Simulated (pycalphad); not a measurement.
**Effect of Fe content in Al-Cu-Fe**

CALPHAD calculation (pycalphad, COST 507 light-alloy database (1999)), 1 atm. These are 1990s assessments: newer ones move some temperatures and phases. The system is extrapolated from its subsystems; higher-order compounds may be missing. Amounts are mole fractions of atoms.

Question: One of these alloys has its liquidus at 1027 K, its solidus at 827 K, and holds fcc 0.89, AL13FE4 0.07, ALCU_THETA 0.04 at 730 K. Which?
(A) Al-2.12Cu-0.44Fe (at.%)
(B) Al-2.12Cu-1.32Fe (at.%)
(C) Al-2.12Cu-0.88Fe (at.%)
(D) Al-2.12Cu-1.76Fe (at.%)
(E) Al-2.12Cu-0.22Fe (at.%)

Answer: D, Al-2.12Cu-1.76Fe (at.%). The others: Al-2.12Cu-0.22Fe (at.%), liquidus 919, solidus 831; Al-2.12Cu-0.44Fe (at.%), liquidus 917, solidus 831; Al-2.12Cu-0.88Fe (at.%), liquidus 949, solidus 830; Al-2.12Cu-1.32Fe (at.%), liquidus 993, solidus 828

Database names, with the compositions (at.%) that they take in these runs: AL13FE4: Al 76 Fe 24; ALCU_THETA: Al 67 Cu 32.
